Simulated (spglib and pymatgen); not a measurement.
Space group P4/mbm (No. 127); a = 5.811 Å, b = 5.811 Å, c = 3.156 Å, α = 90.00°, β = 90.00°, γ = 90.00°

| atom | site | symmetry | x | y | z |
|---|---|---|---|---|---|
| Mn | 2a | 4/m.. | 0.0000 | 0.0000 | 0.0000 |
| B | 4g | m.2m | 0.1130 | 0.3870 | 0.0000 |
| W | 4h | m.2m | 0.3220 | 0.1780 | 0.5000 |

Task: How many optical modes are there at Γ, of which symmetry, and which show in IR and Raman spectra?

Result: Point group 4/mmm, 10 atoms in the primitive cell, 30 modes. Γ = 2A1g + 2A2g + 2B1g + 2B2g + 2Eg + A1u + 3A2u + 2B1u + 6Eu. Acoustic: A2u + Eu. IR active: 2A2u + 5Eu. Raman active: 2A1g + 2B1g + 2B2g + 2Eg. Silent: 2A2g + A1u + 2B1u. (Labels as in phonopy's character tables, standard setting.)

The structure is the DFT-relaxed one (GGA, GGA+U or r2SCAN) of Materials Project entry mp-19789. Analysis: spglib and pymatgen, 0.01 Å.
